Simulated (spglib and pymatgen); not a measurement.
Space group Cmcm (No. 63); a = 4.4066 Å, b = 10.1789 Å, c = 7.9225 Å, α = 90.00°, β = 90.00°, γ = 90.00°

```
atom  site  symmetry       x       y       z
----  ----  --------  ------  ------  ------
Sm      4c       m2m  0.0000  0.5675  0.2500
In      8f       m..  0.0000  0.1453  0.5507
Rh      4c       m2m  0.0000  0.2849  0.2500
```

The cell is strained by -3 % along [100]; perpendicular directions and fractional coordinates are kept.

Task: What space group results, and how do the sites split?

Result: Orthorhombic, point group mmm (order 8, from 8), Pearson symbol oS16. Geometry alone; nothing is said of energy. Sites in one of the equivalent settings:

Space group Cmcm (No. 63); a = 4.2744 Å, b = 10.1789 Å, c = 7.9225 Å, α = β = γ = 90.00°

```json
[
 {"atom": "Sm", "site": "4c", "symmetry": "m2m", "x": "0.0000", "y": "0.5675", "z": "0.2500"},
 {"atom": "In", "site": "8f", "symmetry": "m..", "x": "0.0000", "y": "0.1453", "z": "0.5507"},
 {"atom": "Rh", "site": "4c", "symmetry": "m2m", "x": "0.0000", "y": "0.2849", "z": "0.2500"}
]
```

Coordinates from mp-20666 of the Materials Project (computed, not measured). Analysis: spglib and pymatgen, 0.01 Å.
